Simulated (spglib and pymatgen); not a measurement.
Simulated powder pattern, Cu Kα1, λ = 1.54056 Å (kinematic, ideal powder, no thermal factors, no anomalous dispersion; the 14 strongest lines at most, above 1 %, up to 2θ = 90°):

| 2θ (°) | I/Imax (%) |
|---|---|
| 25.51 | 71 |
| 34.31 | 35 |
| 34.93 | 100 |
| 39.54 | 42 |
| 43.24 | 32 |
| 47.65 | 73 |
| 52.40 | 11 |
| 61.45 | 30 |
| 64.15 | 8.4 |
| 67.64 | 32 |
| 70.58 | 23 |
| 72.68 | 13 |
| 81.28 | 16 |
| 84.95 | 18 |

Q: To which candidate does the pattern belong?
A. B2W, P6₃/mmc (No. 194), a = b = 3.0151 Å, c = 13.9567 Å, α = β = 90.00°, γ = 120.00°
B. BP, F-43m (No. 216), a = b = c = 4.5321 Å, α = β = γ = 90.00°
C. BW, Cmcm (No. 63), a = 3.1618 Å, b = 8.4822 Å, c = 3.0951 Å, α = β = γ = 90.00°
D. WC, P-6m2 (No. 187), a = b = 2.9166 Å, c = 2.8394 Å, α = β = 90.00°, γ = 120.00°

A: A, B2W, P6₃/mmc (No. 194), a = b = 3.0151 Å, c = 13.9567 Å, α = β = 90.00°, γ = 120.00°

Other candidates: WC, DFT-relaxed, Materials Project mp-1894; BP, DFT-relaxed, Materials Project mp-1479; BW, DFT-relaxed, Materials Project mp-1008487.

Coordinates from mp-569803 of the Materials Project (computed, not measured). (spglib and pymatgen; tolerance 0.01 Å.)
